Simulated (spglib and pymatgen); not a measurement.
The cell below is in an arbitrary setting: basis, origin, orientation and order of atoms are not standard.

```xyz
40
Lattice="-8.9818 -9.8181 9.2551 7.8420 1.7801 -18.8882 -1.5950 -3.0468 19.2060" Properties=species:S:1:pos:R:3 pbc="T T T"
Br    -0.0158    -7.0582    -1.3123
Br    -5.5073    -9.7638     5.5772
Br     0.7805    -4.7867     4.9761
Br    -3.5410    -8.0450    -0.0313
Br    -4.7385    -7.2683     3.2204
Br    -2.5185    -5.3775     6.0397
Br    -1.0976    -7.3727    -4.6800
Br    -1.9422    -9.2283     4.5250
Br     5.0682    -1.2975     1.3366
Br    -1.9412    -2.5332     3.3772
Br    -6.2831   -11.1341    15.3636
Br     0.4881    -4.5034    -3.6840
Br    -1.5699    -3.8612    16.9748
Br    -1.5884    -5.1654     9.3305
Br    -6.8367    -9.0822     9.4210
Br     1.3544    -1.4960    -6.0751
Br     4.6784    -0.7293    -6.9279
Br    -3.3058    -8.0559     8.1874
Br     1.6164    -1.9948     2.3268
Br    -3.7715    -5.5691    14.3645
Br    -8.6936   -11.6302    20.2251
Br     2.1866    -5.3467     1.2949
Br    -2.1977    -7.8685    12.1553
Br    -5.4888    -8.4595    13.2214
Br    -4.5587    -8.2474    16.5123
Br    -0.7941    -2.4909     7.1884
Br     2.7070    -2.6166    -0.8612
Br    -1.4219    -6.4981     2.3689
Br     3.4574    -1.4254   -10.8623
Br     1.8717    -4.2947   -11.8583
Br    -4.8796    -5.7565    10.3966
Br    -0.7438    -3.3099     0.1255
Os    -6.7737    -8.7761    15.4336
Os    -2.7808    -8.4811     2.2048
Os    -3.7945    -5.7051     8.2459
Os     3.5456    -3.3638     1.4589
Os    -0.3035    -4.8488     7.1184
Os     0.7895    -1.2409     0.0136
Os     2.7100     0.4808    -5.9228
Os    -3.2827    -7.9199    14.3061
```

**Question.** Determine the space group and list the independent atoms.

**Answer.** Orthorhombic, point group mmm, Pearson symbol oP40; the primitive cell holds 40 atoms. Sites, in one of the equivalent choices of origin:

Space group Pbca (No. 61); a = 6.382 Å, b = 12.598 Å, c = 14.899 Å, α = β = γ = 90.00°

| atom | site | symmetry | x | y | z |
|---|---|---|---|---|---|
| Os | 8c | 1 | 0.4027 | 0.1297 | 0.1828 |
| Br | 8c | 1 | 0.0503 | 0.2488 | 0.4260 |
| Br | 8c | 1 | 0.0710 | 0.2378 | 0.1900 |
| Br | 8c | 1 | 0.2327 | 0.0207 | 0.3098 |
| Br | 8c | 1 | 0.2546 | 0.0095 | 0.0741 |

The structure is the DFT-relaxed one (GGA, GGA+U or r2SCAN) of Materials Project entry mp-28301. By spglib and pymatgen, symprec 0.01 Å.
